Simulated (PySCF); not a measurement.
B3LYP has the VWN-RPA correlation part, as in Gaussian. Delta-SCF ions had no search for a lower state. Excitations are Tamm–Dancoff values on a coarser integration grid. The basis has no diffuse functions, so Rydberg states are missing or too high.

# C$_{2}$H$_{5}$Br$_{3}$Sn, SMILES `[Sn]([Br])([CH2]C)([Br])[Br]` (C–C–Sn–Br torsion 60°) (charge 0, multiplicity 1)

The numbers are results of PySCF with B3LYP-D3(BJ)/def2-TZVP // B3LYP-D3(BJ)/def2-SVP, not measurements.

The HOMO is -8.11 eV. The dipole moment is 3.54 D and the HOMO–LUMO gap is 5.16 eV. The LUMO is -2.95 eV, the S1 excitation (TDA) is 4.24 eV and the S1 oscillator strength is 0.000. The brightest of the four lowest singlets (TDA) is 4.53 eV and the T1 excitation (TDA) is 3.79 eV. The S1–T1 gap (TDA) is 0.45 eV. The vertical ionisation energy (Delta-SCF) is 9.85 eV and the total energy comes out as -8016.3631 Ha. The cost comes out as very roughly 8 core-minutes.

```xyz
11

C     -1.5317     0.2220     0.2988
C     -0.4458    -0.7820    -0.0690
Sn     1.4996     0.1684    -0.2214
Br     2.1116     1.2341     1.9675
Br     1.4349     1.9889    -1.9489
Br     3.3229    -1.4348    -0.8455
H     -1.3331     0.6977     1.2717
H     -2.5097    -0.2831     0.3685
H     -1.6217     1.0185    -0.4562
H     -0.6091    -1.2550    -1.0491
H     -0.3180    -1.5748     0.6836
```
Charge 0, spin multiplicity 1.
